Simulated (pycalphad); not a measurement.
Freezing of Zr-Sn alloys with rising Sn

Source of the numbers: pycalphad with the COST 507 light-alloy database (1999); pressure 1 atm. These are 1990s assessments: newer ones move some temperatures and phases. Amounts are mole fractions of atoms. Kinetics are ignored, which matters at the lower temperatures.

Scheil-Gulliver runs (no diffusion in the solid, steps of 4 K) beside full equilibrium.

| alloy | liquidus (K) | Scheil, half solid (K) | Scheil, 80 % solid (K) | Scheil, invariant end (K) | liquid left at that end | equilibrium solidus (K) |
|---|---|---|---|---|---|---|
| Zr-18.55Sn (at.%) | 1914 | at the invariant end | at the invariant end | 1868 | 0.93 | 1868 |
| Zr-55.65Sn (at.%) | 1991 | 1605 | 971 | 502 | 0.18 | 1433 |
| Zr-74.2Sn (at.%) | 1597 | 1271 | at the invariant end | 502 | 0.37 | 502 |
